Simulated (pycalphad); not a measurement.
Computed with pycalphad from the COST 507 light-alloy database (1999), at 1 atm. The data set is of 1999 and partly superseded. Phase fractions are per mole of atoms.

Give the equilibrium state of Cu-63.07Mg (at.%) at 800 K.

CUMG2, fraction 0.885, with 66.7 Mg at.%; LAVES_C15, fraction 0.115, with 35.4 Mg at.%.

Database names, with the compositions (at.%) that they take in these runs: CUMG2: Mg 67 Cu 33; LAVES_C15: Cu 65-67 Mg 33-35.
